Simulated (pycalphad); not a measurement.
Computed with pycalphad from the COST 507 light-alloy database (1999), at 1 atm. No gas phase is included, though pure Mg would boil below 1650 K. The data set is of 1999 and partly superseded. Kinetics are ignored, which matters at the lower temperatures.

Molar enthalpy of Al-77.2Mg-3.3Cu (at.%) in equilibrium (SER reference):

| T (K) | H (kJ/mol) | phases |
|---|---|---|
| 1650 | 48.21 | LIQUID |
| 1550 | 44.84 | LIQUID |
| 1450 | 41.47 | LIQUID |
| 1350 | 38.10 | LIQUID |
| 1250 | 34.73 | LIQUID |
| 1150 | 31.37 | LIQUID |
| 1050 | 28.01 | LIQUID |
| 950 | 24.64 | LIQUID |
| 850 | 21.35 | LIQUID |
| 800 | 19.77 | LIQUID |
| 750 | 16.62 | LIQUID + HCP_A3 |
| 650 | 7.20 | HCP_A3 + TAU + QPHASE |
| 600 | 5.48 | HCP_A3 + TAU + QPHASE |
| 550 | 3.92 | HCP_A3 + TAU |
| 450 | 0.93 | HCP_A3 + TAU + ALMG_GAMMA |
| 350 | -1.84 | HCP_A3 + TAU + ALMG_GAMMA |

Cooling from 800 K to 650 K, across the freezing range, releases 12.6 kJ/mol, or 481 J/g. The slope is 31 J/(mol K) in the liquid and 35 J/(mol K) just below the solidus, where it includes any heat of precipitation. Liquidus 787 K, solidus 698 K. Changes were sought between steps of 50 K, so a narrower field can be missed.

Database names, with the compositions (at.%) that they take in these runs: QPHASE: Al 44 Mg 38 Cu 19; TAU: Al 48-50 Mg 40-42 Cu 10; ALMG_GAMMA: Mg 59 Al 41. HCP_A3 is hcp.
